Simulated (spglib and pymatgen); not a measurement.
**Ba2ReNiO6: one structure**

```cif
data_Ba8Ni4O24Re4
_chemical_formula_sum 'Ba8 Ni4 Re4 O24'
_space_group_name_H-M_alt 'Fm-3m'
_space_group_IT_number 225
_space_group_name_Hall '-F 4 2 3'
_cell_length_a 8.15589
_cell_length_b 8.15589
_cell_length_c 8.15589
_cell_angle_alpha 90.000
_cell_angle_beta 90.000
_cell_angle_gamma 90.000
loop_
_atom_site_label
_atom_site_type_symbol
_atom_site_symmetry_multiplicity
_atom_site_Wyckoff_symbol
_atom_site_fract_x
_atom_site_fract_y
_atom_site_fract_z
_atom_site_occupancy
Ba1 Ba 8 c 0.25000 0.25000 0.25000 1
Ni1 Ni 4 a 0.00000 0.00000 0.00000 1
Re1 Re 4 b 0.50000 0.50000 0.50000 1
O1 O 24 e 0.00000 0.00000 0.26076 1
```

Q: Compute the powder pattern for Cu Kα radiation (λ = 1.54184 Å).

A: Simulated powder pattern, Cu Kα, λ = 1.54184 Å (kinematic, ideal powder, no thermal factors, no anomalous dispersion; the 30 strongest lines at most, above 1 %, up to 2θ = 90°):

```json
[
 {"2θ (°)": "18.85", "d (Å)": "4.709", "I/Imax (%)": "15", "hkl": "(111)"},
 {"2θ (°)": "31.01", "d (Å)": "2.884", "I/Imax (%)": "100", "hkl": "(220)"},
 {"2θ (°)": "36.54", "d (Å)": "2.459", "I/Imax (%)": "8.0", "hkl": "(311)"},
 {"2θ (°)": "38.23", "d (Å)": "2.354", "I/Imax (%)": "1.9", "hkl": "(222)"},
 {"2θ (°)": "44.43", "d (Å)": "2.039", "I/Imax (%)": "30", "hkl": "(400)"},
 {"2θ (°)": "48.66", "d (Å)": "1.871", "I/Imax (%)": "3.3", "hkl": "(331)"},
 {"2θ (°)": "55.17", "d (Å)": "1.665", "I/Imax (%)": "40", "hkl": "(422)"},
 {"2θ (°)": "58.83", "d (Å)": "1.570", "I/Imax (%)": "3.3", "hkl": "(511)+(333)"},
 {"2θ (°)": "64.65", "d (Å)": "1.442", "I/Imax (%)": "18", "hkl": "(440)"},
 {"2θ (°)": "68.00", "d (Å)": "1.379", "I/Imax (%)": "3.3", "hkl": "(531)"},
 {"2θ (°)": "73.43", "d (Å)": "1.290", "I/Imax (%)": "18", "hkl": "(620)"},
 {"2θ (°)": "76.61", "d (Å)": "1.244", "I/Imax (%)": "1.1", "hkl": "(533)"},
 {"2θ (°)": "81.82", "d (Å)": "1.177", "I/Imax (%)": "6.1", "hkl": "(444)"},
 {"2θ (°)": "84.91", "d (Å)": "1.142", "I/Imax (%)": "2.0", "hkl": "(551)+(711)"}
]
```

Coordinates from mp-20286 of the Materials Project (computed, not measured). Worked out with spglib and pymatgen to 0.01 Å.
